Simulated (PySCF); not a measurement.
Gas-phase reaction: GaH3.NH3 + 2 GaH2Cl ⇌ 3 GaH3 + NH + Cl2

Computed with PySCF and rigid-rotor harmonic-oscillator thermochemistry at 1 bar. † marks an energy on the PBE0/def2-TZVP geometry and frequencies; other levels use their own. CCSD(T) freezes the core. Open shells (unrestricted): NH (multiplicity 3); the rest are closed-shell singlets. B3LYP is the form with VWN-RPA correlation. Ga: all electrons, no relativistic terms. Adducts (GaH3.NH3) have no counterpoise correction, and HF, PBE, BLYP, B3LYP and PBE0 lack dispersion. GaH3.NH3, GaH2Cl, GaH3: computed as isolated molecules; such fragments, hydroxides, amides, oligomers or adducts are transient or little studied in the gas. CCSD(T) isn't extrapolated to the basis-set limit.

B3LYP/def2-TZVP† gives ΔH°(298 K) = 867 kJ.

Task: What do PBE0/def2-TZVP, CCSD(T)/def2-TZVPP†, PBE0/def2-SVP† give?

Result: PBE0/def2-TZVP: 898 kJ; CCSD(T)/def2-TZVPP†: 900 kJ; PBE0/def2-SVP†: 938 kJ. For scale, ΔH°(298 K) is 867 kJ at this level, 902 kJ at ωB97M-V/def2-TZVP†, and runs from 738 to 1138 kJ over the 20 levels computed.
